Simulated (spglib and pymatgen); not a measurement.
## Sr$_{2}$Bi in I4/mmm

Space group I4/mmm (No. 139); a = b = 5.1216 Å, c = 18.1543 Å, α = β = γ = 90.00°

| atom | site | symmetry | x | y | z |
|---|---|---|---|---|---|
| Sr | 4c | mmm. | 0.0000 | 0.5000 | 0.0000 |
| Sr | 4e | 4mm | 0.0000 | 0.0000 | 0.3223 |
| Bi | 4e | 4mm | 0.0000 | 0.0000 | 0.1349 |

### Question
Decompose the zone-centre vibrations into irreducible representations and say which are IR or Raman active.

### Answer
Point group 4/mmm, 6 atoms in the primitive cell, 18 modes. Γ = 2A1g + 2Eg + 3A2u + B2u + 4Eu. Acoustic: A2u + Eu. IR active: 2A2u + 3Eu. Raman active: 2A1g + 2Eg. Silent: B2u. (Labels as in phonopy's character tables, standard setting.)

Coordinates from mp-29619 of the Materials Project (computed, not measured). Worked out with spglib and pymatgen to 0.01 Å.
